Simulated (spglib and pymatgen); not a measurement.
The cell below is in an arbitrary setting: basis, origin, orientation and order of atoms are not standard.

```yaml
crystal:
  lattice:
    - [0.89183, -4.43800, 4.93098]
    - [-0.34516, 9.03154, 8.19102]
    - [-2.86975, -2.58821, 2.73287]
  atoms:
    - { symbol: Ce, position: [0.56537, 0.07792, 0.43185] }
    - { symbol: Ce, position: [0.56537, 0.46000, 0.43185] }
    - { symbol: In, position: [0.56537, 0.26896, 0.93185] }
    - { symbol: In, position: [0.06537, 0.07433, 0.43185] }
    - { symbol: In, position: [0.56537, 0.89156, 0.93185] }
    - { symbol: In, position: [0.56537, 0.64636, 0.93185] }
    - { symbol: In, position: [0.06537, 0.64636, 0.93185] }
    - { symbol: In, position: [0.06537, 0.26896, 0.93185] }
    - { symbol: In, position: [0.06537, 0.46359, 0.43185] }
    - { symbol: In, position: [0.06537, 0.89156, 0.93185] }
    - { symbol: Pd, position: [0.56537, 0.76896, 0.43185] }
```

**Question.** Reduce this cell to its standard setting and name the space group.

**Answer.** Tetragonal, point group 4/mmm, Pearson symbol tP11; the primitive cell holds 11 atoms. Sites, in one of the equivalent choices of origin:

Space group P4/mmm (No. 123); a = 4.733 Å, b = 4.733 Å, c = 12.198 Å, α = 90.00°, β = 90.00°, γ = 90.00°

```
atom  site  symmetry       x       y       z
----  ----  --------  ------  ------  ------
Ce      2g       4mm  0.0000  0.0000  0.3090
In      4i      2mm.  0.0000  0.5000  0.1226
In      2h       4mm  0.5000  0.5000  0.3054
In      2e      mmm.  0.0000  0.5000  0.5000
Pd      1a     4/mmm  0.0000  0.0000  0.0000
```

Coordinates from mp-1102172 of the Materials Project (computed, not measured). By spglib and pymatgen, symprec 0.01 Å.
